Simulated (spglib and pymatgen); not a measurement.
Total pair distribution g(r) of the ideal crystal, all pairs weighted alike, broadened by a Gaussian of σ = 0.08 Å:

```csv
r (Å),g(r)
1.9,0.00
2.0,0.01
2.1,0.33
2.2,2.95
2.3,5.57
2.4,2.23
2.5,0.19
2.6,0.00
2.7,0.00
2.8,0.00
2.9,0.00
3.0,0.00
3.1,0.00
3.2,0.00
3.3,0.00
3.4,0.00
3.5,0.07
3.6,1.25
3.7,5.23
3.8,4.98
3.9,1.09
4.0,0.05
4.1,0.01
4.2,0.34
4.3,2.32
4.4,4.28
4.5,2.04
4.6,0.23
4.7,0.01
4.8,0.00
4.9,0.00
5.0,0.01
5.1,0.15
5.2,0.74
5.3,1.31
5.4,0.82
5.5,0.14
5.6,0.27
5.7,1.67
5.8,2.45
5.9,0.87
6.0,0.07
```

Problem. To which candidate does the pair distribution belong?
A) FeCu2GeS4, I-42m (No. 121), a = b = 5.3387 Å, c = 10.4674 Å, α = β = γ = 90.00°
B) ZnCu2GeS4, Pmn2₁ (No. 31), a = 7.4030 Å, b = 6.4698 Å, c = 6.1521 Å, α = β = γ = 90.00°
C) FeCu2GeSe4, I-42m (No. 121), a = b = 5.6443 Å, c = 11.1545 Å, α = β = γ = 90.00°
D) MnCu2GeS4, Pmn2₁ (No. 31), a = 7.5932 Å, b = 6.5045 Å, c = 6.2396 Å, α = β = γ = 90.00°

Solution. A, FeCu2GeS4, I-42m (No. 121), a = b = 5.3387 Å, c = 10.4674 Å, α = β = γ = 90.00°

Other candidates: MnCu2GeS4, DFT-relaxed, Materials Project mp-20474; FeCu2GeSe4, DFT-relaxed, Materials Project mp-1087471; ZnCu2GeS4, DFT-relaxed, Materials Project mp-1105527.

Coordinates from mp-22053 of the Materials Project (computed, not measured). (spglib and pymatgen; tolerance 0.01 Å.)
